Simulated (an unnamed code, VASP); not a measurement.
# Ti3W (random alloy of the bcc W-Ti line, x = 0.75): VASP beside the unnamed code

Wanted: the spread between two codes on one cell, functional and k mesh. Of the first pair: The structure shown is the start of the unnamed-code relaxation below; VASP solves that cell, so the two are compared at the walk's first step.

Main program and level: unnamed code; plane waves, with VASP 6.6.1 beside it; PBE.

## (1) The structure

The cell holds 64 atoms: 16 W and 48 Ti. Cell: a = 12.935 Å, b = 12.935 Å, c = 6.468 Å, α = 90.0°, β = 90.0°, γ = 90.0°. It derives from W (bcc W-Ti), repeated 4×4×2. Bcc W-Ti: 64 atoms, 48 of 64 W sites given to Ti at random, cell and internal coordinates interpolated linearly between the end members (Vegard's rule); (so at first; earlier steps may have moved the atoms), displaced by a Gaussian of 0.02 A. Lattice constants are starting values near those of PBE.

## (2) the unnamed code: relaxation, PBE

The unnamed code runs on its default PAW (the set named soft_2) files.

The two programs are compared at the cell with which this relaxation starts, whose forces are those of its first step.

Input file input.yaml:

```yaml
crystal:
  lattice:
    - [12.935, 0.0, 0.0]
    - [0.0, 12.935, 0.0]
    - [0.0, 0.0, 6.4675]
  atoms:
    - { symbol: W, position: [0.00251, 0.99905, 0.99837] }
    - { symbol: Ti, position: [0.12334, 0.12634, 0.24288] }
    - { symbol: W, position: [0.0027, 0.99882, 0.50099] }
    - { symbol: W, position: [0.12461, 0.12726, 0.74363] }
    - { symbol: W, position: [0.9995, 0.24941, 0.00351] }
    - { symbol: Ti, position: [0.1233, 0.37473, 0.24729] }
    - { symbol: W, position: [7.0e-05, 0.2509, 0.4966] }
    - { symbol: Ti, position: [0.12677, 0.37639, 0.75155] }
    - { symbol: Ti, position: [0.00139, 0.49894, 0.99962] }
    - { symbol: Ti, position: [0.12355, 0.62459, 0.25164] }
    - { symbol: Ti, position: [0.99893, 0.49939, 0.49787] }
    - { symbol: Ti, position: [0.12369, 0.62396, 0.74996] }
    - { symbol: Ti, position: [0.99827, 0.75036, 0.00513] }
    - { symbol: Ti, position: [0.12615, 0.8747, 0.24726] }
    - { symbol: Ti, position: [0.99884, 0.75262, 0.50016] }
    - { symbol: W, position: [0.12402, 0.8753, 0.75649] }
    - { symbol: Ti, position: [0.25019, 0.00095, 0.00093] }
    - { symbol: Ti, position: [0.37446, 0.12323, 0.24892] }
    - { symbol: W, position: [0.24968, 0.00091, 0.50259] }
    - { symbol: Ti, position: [0.37644, 0.12544, 0.75274] }
    - { symbol: Ti, position: [0.24883, 0.25194, 0.00159] }
    - { symbol: Ti, position: [0.37454, 0.37576, 0.24977] }
    - { symbol: Ti, position: [0.25175, 0.25235, 0.50676] }
    - { symbol: Ti, position: [0.37284, 0.37277, 0.74844] }
    - { symbol: W, position: [0.25025, 0.50135, 0.00098] }
    - { symbol: W, position: [0.37187, 0.62453, 0.25256] }
    - { symbol: W, position: [0.25036, 0.50118, 0.49931] }
    - { symbol: Ti, position: [0.37469, 0.62529, 0.75127] }
    - { symbol: Ti, position: [0.25031, 0.75018, 0.99793] }
    - { symbol: W, position: [0.37558, 0.87519, 0.25349] }
    - { symbol: W, position: [0.25185, 0.75029, 0.49884] }
    - { symbol: Ti, position: [0.37401, 0.87565, 0.75024] }
    - { symbol: Ti, position: [0.49947, 7.0e-05, 0.99808] }
    - { symbol: Ti, position: [0.62608, 0.12431, 0.25379] }
    - { symbol: W, position: [0.50062, 0.00092, 0.49661] }
    - { symbol: Ti, position: [0.62526, 0.12615, 0.74705] }
    - { symbol: Ti, position: [0.49959, 0.25005, 0.99575] }
    - { symbol: Ti, position: [0.62549, 0.37631, 0.24734] }
    - { symbol: Ti, position: [0.50054, 0.24797, 0.49988] }
    - { symbol: Ti, position: [0.6225, 0.37673, 0.75126] }
    - { symbol: Ti, position: [0.49996, 0.4988, 0.00394] }
    - { symbol: W, position: [0.62804, 0.62213, 0.25382] }
    - { symbol: W, position: [0.50252, 0.50052, 0.49629] }
    - { symbol: Ti, position: [0.62633, 0.62472, 0.74813] }
    - { symbol: Ti, position: [0.4981, 0.75085, 0.00245] }
    - { symbol: Ti, position: [0.62404, 0.8758, 0.24646] }
    - { symbol: W, position: [0.50124, 0.75007, 0.49942] }
    - { symbol: Ti, position: [0.62484, 0.87634, 0.75232] }
    - { symbol: Ti, position: [0.75082, 0.00021, 0.00024] }
    - { symbol: Ti, position: [0.87596, 0.12536, 0.25211] }
    - { symbol: Ti, position: [0.74952, 0.99624, 0.50321] }
    - { symbol: Ti, position: [0.87838, 0.12568, 0.74969] }
    - { symbol: Ti, position: [0.74979, 0.24982, 5.0e-05] }
    - { symbol: Ti, position: [0.87327, 0.3742, 0.24692] }
    - { symbol: Ti, position: [0.75038, 0.24954, 0.50153] }
    - { symbol: Ti, position: [0.87473, 0.37653, 0.75066] }
    - { symbol: Ti, position: [0.75339, 0.49707, 0.998] }
    - { symbol: Ti, position: [0.87639, 0.62891, 0.24923] }
    - { symbol: Ti, position: [0.75007, 0.49965, 0.50412] }
    - { symbol: Ti, position: [0.87456, 0.62605, 0.74901] }
    - { symbol: Ti, position: [0.74803, 0.75048, 0.00156] }
    - { symbol: Ti, position: [0.877, 0.87483, 0.24809] }
    - { symbol: Ti, position: [0.75087, 0.75037, 0.50087] }
    - { symbol: Ti, position: [0.87489, 0.87679, 0.75114] }
kpoints:
  mp_grid: { grid: [2, 2, 3] }
hamiltonian:
  xc: pbe
scf:
  occupations: { method: fermi_dirac, width: 0.1 }
output:
  forces: true
relax:
  f_tol: 0.04
  max_steps: 150
  cell: {}
```

Started as:

```bash
dft run input.yaml --threads 4 --pin off --max-ram 15872MiB --backend cpu --events-out ev --progress --plain --runs-dir out
```

Numbers of over 12 decimals in the logs are rounded to 6 here.

Output:

```text
Engine: dft, aarch64-unknown-linux-gnu
Pseudopotentials: kind: paw
Pseudopotential: W, paw, valence charge 14, recommended cutoff 420 eV (normal), W.paw
Pseudopotential: Ti, paw, valence charge 12, recommended cutoff 420 eV (normal), Ti.paw
Functional definition: PBE
  parameter kappa = 0.804
  parameter beta = 0.066725
  exchange = pbe_x(kappa = kappa, mu = beta*pi^2/3)
  correlation = pbe_c(beta = beta)
Crystal: 64 atoms, lattice volume = 1082.105 Å³
Basis set: ecut = 420 eV, 21125 PW (Γ), exchange–correlation on 180×180×90 points (8 copies of the dense FFT grid, shifted against one another)
Bands: 480, of which v1, the nominal top of the filled ones, is band 400 counted from 1 (399 counted from 0)
Symmetry: 1 space group operations
Space group: P1 (ITA 1), of the structure as read, at distance tolerance 1.0e-4 Å
k-points: 8 of 12 (time reversal used)
Non-local potential: W, projectors of the file, l = 0: 3, l = 1: 2, l = 2: 2, l = 3: 1
Non-local potential: Ti, projectors of the file, l = 0: 3, l = 1: 2, l = 2: 3, l = 3: 1
PAW form: soft (Blöchl's): semilocal exchange-correlation on the pseudo side does not see the compensation charge
PAW one-centre angular grid: W, 590 points (default); XC on 64 Gauss nodes
PAW one-centre angular grid: Ti, 590 points (default); XC on 64 Gauss nodes
Initial density: superposition of atomic densities (neutral atoms: chi_scale 0, normalization atom), corrected by the library's trained network
Initial wavefunctions: pseudopotential atomic-orbital guess
Functional: x = pbe(κ = 0.804, μ = 0.219515), c = pbe(β = 0.066725)
SCF iter   1: F=—  HF=-286138.141573 eV  |F-HF|=—  |Δ(HF+E_count)|=         —  Δρ=1.05e-2  dr2=8.94e0  ethr=1.77e-3  ⟨swp⟩=10.2  Hψ=19301  notcnv=0
preconditioner: auto → Kerker (q_TF=auto, 2.594 Å⁻¹)  [metal: Δε(μ)=0.007 eV  Ē_g=2.877 eV  σ=0.100 eV  W_gap=0.02  n_scr=300 (ndim 8)  ℏωp=19.2 eV  f_vac=0.000  D(μ)=122.19/eV (n_scr^D=1700)]
SCF iter   2: F=—  HF=-286137.980404 eV  |F-HF|=—  |Δ(HF+E_count)|=   1.61e-1  Δρ=4.17e-3  dr2=1.37e0  ethr=1.12e-3  ⟨swp⟩=3.2  Hψ=6758  notcnv=0
SCF iter   3: F=—  HF=-286137.947271 eV  |F-HF|=—  |Δ(HF+E_count)|=   3.31e-2  Δρ=7.40e-4  dr2=4.88e-3  ethr=1.71e-4  ⟨swp⟩=1.0  Hψ=3912  notcnv=0
SCF iter   4: F=—  HF=-286137.947684 eV  |F-HF|=—  |Δ(HF+E_count)|=   4.13e-4  Δρ=2.37e-4  dr2=6.37e-4  ethr=6.10e-7  ⟨swp⟩=2.0  Hψ=5257  notcnv=0
SCF iter   5: F=—  HF=-286137.947648 eV  |F-HF|=—  |Δ(HF+E_count)|=   3.63e-5  Δρ=5.32e-5  dr2=3.73e-5  ethr=7.97e-8  ⟨swp⟩=2.0  Hψ=4692  notcnv=0
SCF iter   6: F=—  HF=-286137.947799 eV  |F-HF|=—  |Δ(HF+E_count)|=   1.52e-4  Δρ=1.94e-5  dr2=5.88e-6  ethr=4.66e-9  ⟨swp⟩=2.0  Hψ=5084  notcnv=0
SCF iter   7: F=—  HF=-286137.947799 eV  |F-HF|=—  |Δ(HF+E_count)|=   4.43e-7  Δρ=5.81e-6  dr2=4.69e-7  ethr=7.34e-10  ⟨swp⟩=2.0  Hψ=4966  notcnv=0
SCF iter   8: F=-286137.947799 eV  HF=-286137.947799 eV  |F-HF|=2.93e-8  |Δ(HF+E_count)|=   4.40e-8  Δρ=1.42e-6  dr2=3.69e-8  ethr=1.25e-11  ⟨swp⟩=3.8  Hψ=10572  notcnv=0
SCF 1 converged in 8 iterations: F = -286137.947799 eV  dr2 = 3.69e-8
  greatest PAW one-centre occupation: 1.000 electrons in one spin orbital (limit 2), on the W atom at site 41 (counted from 0), in its partial waves of l = 0
relax step   1: F+E_penalty+E_count = -286137.94779892 eV  Δ(F+E_penalty+E_count) = +0.000e0 eV  max|allowed force component| = 1.125e0 eV/Å  Δτ_max = 0.0000 Å  P = -2.431 GPa  Ω = 1082.105 Å³  (8 SCF iters, dr2 threshold 1.00e-7 eV, accepted)
Crystal: 64 atoms, lattice volume = 1036.889 Å³
Basis set: ecut = 420 eV, 20257 PW (Γ), exchange–correlation on 180×180×90 points (8 copies of the dense FFT grid, shifted against one another)
Initial density: handed on by an earlier stage of this run
Initial wavefunctions: those handed on with the density
SCF iter   1: F=—  HF=-286141.158784 eV  |F-HF|=—  |Δ(HF+E_count)|=         —  Δρ=2.82e-2  dr2=3.96e1  ethr=3.10e-3  ⟨swp⟩=11.4  Hψ=18696  notcnv=0
preconditioner: auto → Kerker (q_TF=auto, 2.613 Å⁻¹)  [metal: Δε(μ)=0.006 eV  Ē_g=3.120 eV  σ=0.100 eV  W_gap=0.02  n_scr=300 (ndim 8)  ℏωp=19.6 eV  f_vac=0.000  D(μ)=106.64/eV (n_scr^D=1402)]
SCF iter   2: F=—  HF=-286139.021283 eV  |F-HF|=—  |Δ(HF+E_count)|=    2.14e0  Δρ=1.15e-2  dr2=7.09e0  ethr=3.10e-3  ⟨swp⟩=3.0  Hψ=4797  notcnv=0
SCF iter   3: F=—  HF=-286138.473461 eV  |F-HF|=—  |Δ(HF+E_count)|=   5.48e-1  Δρ=2.76e-3  dr2=1.29e-1  ethr=8.86e-4  ⟨swp⟩=2.6  Hψ=4455  notcnv=0
SCF iter   4: F=—  HF=-286138.455999 eV  |F-HF|=—  |Δ(HF+E_count)|=   1.75e-2  Δρ=6.77e-4  dr2=8.89e-3  ethr=1.62e-5  ⟨swp⟩=2.0  Hψ=5108  notcnv=0
SCF iter   5: F=—  HF=-286138.455116 eV  |F-HF|=—  |Δ(HF+E_count)|=   8.83e-4  Δρ=1.77e-4  dr2=5.30e-4  ethr=1.11e-6  ⟨swp⟩=2.0  Hψ=4898  notcnv=0
SCF iter   6: F=—  HF=-286138.455333 eV  |F-HF|=—  |Δ(HF+E_count)|=   2.16e-4  Δρ=5.73e-5  dr2=4.29e-5  ethr=6.63e-8  ⟨swp⟩=2.0  Hψ=4916  notcnv=0
[...]
atom  12  Ti     0.00601898    -0.01084174    -0.00951626
  atom  13  Ti    -0.00036333     0.01022954    -0.00199249
  atom  14  Ti    -0.00404294     0.00293039    -0.00417730
  atom  15  Ti    -0.00145855     0.00814921     0.01059060
  atom  16  W      0.00110313     0.00237987    -0.00202170
  atom  17  Ti    -0.00373577    -0.00045739     0.00026230
  atom  18  Ti    -0.00184468     0.00688034     0.00607706
  atom  19  W     -0.00616537    -0.00510585    -0.00284274
  atom  20  Ti    -0.00624155     0.00270338    -0.00660576
  atom  21  Ti    -0.00144382     0.00100106    -0.00290768
  atom  22  Ti    -0.00420264     0.00483949     0.01274094
  atom  23  Ti     0.00793693    -0.00282600     0.00042861
  atom  24  Ti    -0.01082441     0.01096193    -0.00144050
  atom  25  W     -0.00038152    -0.00577937    -0.00077034
  atom  26  W     -0.00398090    -0.00285781     0.00432974
  atom  27  W     -0.00033677    -0.00084968    -0.00095124
  atom  28  Ti    -0.00578920    -0.00542329     0.00199562
  atom  29  Ti    -0.00544861     0.00503437    -0.00008563
  atom  30  W      0.00281394    -0.00671080     0.00533599
  atom  31  W      0.00543405     0.00667767    -0.00317440
  atom  32  Ti     0.00406421     0.00281446     0.00063898
  atom  33  Ti     0.00255451     0.00440531    -0.00328433
  atom  34  Ti    -0.00761073     0.01046952     0.00030475
  atom  35  W      0.00348767     0.01145532    -0.00320840
[...]
atom  57  Ti     0.00980204    -0.01087462     0.00424293
  atom  58  Ti     0.00549488    -0.01734080    -0.00557142
  atom  59  Ti     0.00335630    -0.00978991     0.00965414
  atom  60  Ti    -0.01551247    -0.00514874     0.00438689
  atom  61  Ti    -0.00724434     0.01101527    -0.00595202
  atom  62  Ti     0.00473298     0.02039295     0.00125484
  atom  63  Ti     0.00036917     0.01236754     0.00187319
  atom  64  Ti     0.00495490    -0.00863729    -0.00183190
  max |Σ_I F_I| component: 3.66e-7 eV/Å
--- Stress (GPa, compression-positive) ---
       -0.026888       0.002264      -0.010253
        0.002264       0.017815       0.001519
       -0.010253       0.001519       0.003225
  P = ⅓ Tr σ = -0.0019 GPa (-0.019 kbar)
--- Relaxed structure (7 steps of the walk, 7 accepted, 1 SCFs on fresh bases) ---
  F+E_penalty+E_count = -286140.54778326 eV   max|allowed force component| = 3.688e-2 eV/Å   (the final SCF, on the basis selected at the relaxed cell)
  cell:  # Å, volume = 1078.3775 Å³
    - [12.904624, -0.00104263, -0.118897]
    - [-0.00104263, 12.785369, -0.00134422]
    - [-0.059449, -0.00067211, 6.536550]
  atoms:
    - { symbol: W, position: [0.00821865, 0.997393, 0.988230] }
    - { symbol: Ti, position: [0.122045, 0.123105, 0.246883] }
    - { symbol: W, position: [0.000182357, 0.997560, 0.501195] }
    - { symbol: W, position: [0.122320, 0.124420, 0.742900] }
    - { symbol: W, position: [1.009702, 0.248219, -0.0094092] }
    - { symbol: Ti, position: [0.125344, 0.375716, 0.244014] }
    - { symbol: W, position: [0.00418481, 0.248623, 0.498750] }
    - { symbol: Ti, position: [0.126478, 0.377301, 0.743740] }
    - { symbol: Ti, position: [0.0038034, 0.507596, 0.964682] }
    - { symbol: Ti, position: [0.128192, 0.621311, 0.254565] }
    - { symbol: Ti, position: [0.988319, 0.507062, 0.515037] }
    - { symbol: Ti, position: [0.142512, 0.620759, 0.725180] }
    - { symbol: Ti, position: [1.009972, 0.749085, -0.034202] }
    - { symbol: Ti, position: [0.122363, 0.876196, 0.250118] }
    - { symbol: Ti, position: [0.997919, 0.747503, 0.521164] }
    - { symbol: W, position: [0.127452, 0.875952, 0.736448] }
    - { symbol: Ti, position: [0.250873, -0.00503702, -0.00149636] }
    - { symbol: Ti, position: [0.375846, 0.125011, 0.268202] }
    - { symbol: W, position: [0.245950, -0.0014525, 0.495023] }
    - { symbol: Ti, position: [0.370937, 0.108035, 0.734479] }
    - { symbol: Ti, position: [0.253407, 0.247008, -0.019254] }
    - { symbol: Ti, position: [0.372766, 0.378675, 0.259304] }
    - { symbol: Ti, position: [0.248102, 0.247614, 0.516528] }
    - { symbol: Ti, position: [0.367629, 0.392897, 0.751187] }
    - { symbol: W, position: [0.252597, 0.505365, 0.00242874] }
    - { symbol: W, position: [0.371798, 0.624597, 0.253334] }
    - { symbol: W, position: [0.251948, 0.500029, 0.488381] }
    - { symbol: Ti, position: [0.376116, 0.625852, 0.738995] }
    - { symbol: Ti, position: [0.251915, 0.753156, 0.998922] }
    - { symbol: W, position: [0.373391, 0.874858, 0.260922] }
    - { symbol: W, position: [0.251304, 0.752087, 0.487988] }
    - { symbol: Ti, position: [0.375540, 0.874011, 0.737910] }
    - { symbol: Ti, position: [0.497792, -0.00309591, 1.008608] }
    - { symbol: Ti, position: [0.608101, 0.129596, 0.280998] }
    - { symbol: W, position: [0.495579, -0.00207491, 0.504435] }
    - { symbol: Ti, position: [0.632378, 0.118074, 0.734096] }
    - { symbol: Ti, position: [0.500166, 0.248134, 0.988692] }
[...]
- { symbol: W, position: [0.619243, 0.625702, 0.263493] }
    - { symbol: W, position: [0.500042, 0.503695, 0.499522] }
[...]
- { symbol: W, position: [0.498352, 0.748244, 0.496463] }
[...]
- { symbol: Ti, position: [0.741514, 0.492873, 1.032876] }
    - { symbol: Ti, position: [0.883985, 0.631420, 0.220217] }
    - { symbol: Ti, position: [0.752531, 0.503274, 0.483712] }
    - { symbol: Ti, position: [0.854660, 0.629211, 0.778157] }
    - { symbol: Ti, position: [0.735507, 0.757557, 0.029984] }
    - { symbol: Ti, position: [0.888313, 0.874781, 0.233611] }
    - { symbol: Ti, position: [0.750858, 0.743719, 0.483869] }
    - { symbol: Ti, position: [0.874638, 0.884211, 0.760415] }
```

Elapsed: 31 min, on 4 threads of Arm Neoverse V1, shared host; peak memory 8.8 GiB.

(Continued in part 2 of 2.)

[Lines on the potential files, build, host, timing and source positions are cut from VASP's logs without a mark.]

[Logs are printed without paths, hosts, clocks, repeated set-up lines and the standing remarks that a program may print on its own settings, such as how far it seeks lower states.]

[Hosts, paths, dates, database ids (printed as entryN), source tags and the programs' standing remarks are cut or masked in the printed files.]

[VASP runs that did not converge can be left out without a line of their own.]
